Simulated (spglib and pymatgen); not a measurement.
This cell was written in a non-standard basis with a shifted origin.

```
CELL_PARAMETERS angstrom
     -0.32162     5.19706    -0.45572
      2.73504     2.42344    -3.73724
      0.74213    -1.57478    -6.45073
ATOMIC_POSITIONS crystal
  Al 0.56642 0.79425 0.85923
  Lu 0.06642 0.88945 0.06163
  Lu 0.06642 0.69905 0.65683
  Ni 0.79989 0.56078 0.35923
  Ni 0.33295 0.02772 0.35923
```

**Question.** What is the symmetry of this crystal? Give space group, standard cell and sites.

**Answer.** Orthorhombic, point group mmm, Pearson symbol oI10; the primitive cell holds 5 atoms. Sites, in one of the equivalent choices of origin:

Space group Immm (No. 71); a = 4.1034 Å, b = 5.2730 Å, c = 8.0399 Å, α = β = γ = 90.00°

```json
[
 {"atom": "Lu", "site": "4j", "symmetry": "mm2", "x": "0.0000", "y": "0.5000", "z": "0.2024"},
 {"atom": "Al", "site": "2a", "symmetry": "mmm", "x": "0.0000", "y": "0.0000", "z": "0.0000"},
 {"atom": "Ni", "site": "4h", "symmetry": "m2m", "x": "0.0000", "y": "0.2335", "z": "0.5000"}
]
```

Coordinates from mp-1070507 of the Materials Project (computed, not measured). Worked out with spglib and pymatgen to 0.01 Å.
